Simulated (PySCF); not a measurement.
Gas-phase reaction: H3SiSiCl3 ⇌ SiCl2 + 2 H + SiHCl

Method: PySCF energies (xtb for GFN2) plus ideal-gas RRHO corrections (1 bar). † marks an energy on the PBE0/def2-TZVP geometry and frequencies; other levels use their own. CCSD(T) freezes the core. 6-31G* has spherical d functions here. Open shells (unrestricted): H (multiplicity 2); the rest are closed-shell singlets. GFN2 has no spin-polarisation term. H3SiSiCl3, SiHCl: computed as isolated molecules; such fragments, hydroxides, amides, oligomers or adducts are transient or little studied in the gas. CCSD(T) isn't extrapolated to the basis-set limit. The harmonic model lacks anharmonicity and excited electronic states, which grow with temperature; levels with a mode under 35 cm⁻¹ are left out. Internal rotation in H3SiSiCl3 is treated as a harmonic vibration of one conformer, which makes the entropy rough.

```
level               ΔE electronic, kJ  ΔH°(298 K), kJ  ΔS°(298 K), J/K  ΔG°(1000 K), kJ
------------------  -----------------  --------------  ---------------  ---------------
CCSD(T)/def2-SVP†                 783             741              386              353
GFN2-xTB                          845             806              369              436
HF/6-31G*                         694             649              393              252
HF/def2-TZVP†                     704             663              386              274
M06-2X/def2-TZVP†                 798             757              386              368
PBE/def2-SVP                      784             744              386              356
PBE0/def2-SVP†                    811             770              386              381
ωB97M-V/def2-TZVP†                801             760              386              371
```
ΔH° is lowest at HF/6-31G* and highest at GFN2-xTB. No reference value is set beside these.
